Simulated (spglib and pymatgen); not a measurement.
**GdAlO₃ structure problem**

This cell was written in a non-standard basis with a shifted origin.

```xyz
20
Lattice="5.3053 0.0000 0.0000 5.3053 0.0000 5.2427 5.3053 -7.4456 5.2427" Properties=species:S:1:pos:R:3 pbc="T T T"
Al    13.5691    -5.8030     8.2724
Al    10.9165    -2.0802     5.6511
Al    10.9165    -5.8030     5.6511
Al     8.2638    -2.0802     3.0298
Gd     8.0528    -3.9416     5.6057
Gd     5.8222    -0.2188     2.9843
Gd     3.1695    -0.2188     0.4539
Gd     5.4001    -3.9416     3.0752
O      7.1268    -6.0910     6.7783
O      9.4008    -2.3682     4.5239
O      6.7481    -5.5150     4.1569
O      8.3421    -3.9416     7.8920
O      9.7795    -6.0910     7.1453
O      6.7481    -2.3682     4.1569
O      8.1856    -0.2188     3.4102
O      4.4742    -1.7922     1.9026
O      5.5329    -0.2188     5.2707
O     10.9947    -3.9416     6.0315
O      1.8215    -1.7922     1.5356
O      9.4008    -5.5150     4.5239
```

Q: Find the space group, the conventional cell and the occupied Wyckoff positions.

A: Orthorhombic, point group mmm, Pearson symbol oP20; the primitive cell holds 20 atoms. Sites, in one of the equivalent choices of origin:

Space group Pnma (No. 62); a = 5.3053 Å, b = 7.4456 Å, c = 5.2427 Å, α = 90.00°, β = 90.00°, γ = 90.00°

| atom | site | symmetry | x | y | z |
|---|---|---|---|---|---|
| Gd | 4c | .m. | 0.0398 | 0.7500 | 0.4913 |
| Al | 4a | -1 | 0.0000 | 0.0000 | 0.0000 |
| O | 8d | 1 | 0.2143 | 0.0387 | 0.7150 |
| O | 4c | .m. | 0.0147 | 0.2500 | 0.0726 |

Structure: Materials Project mp-5223, relaxed with DFT. Analysis: spglib and pymatgen, 0.01 Å.
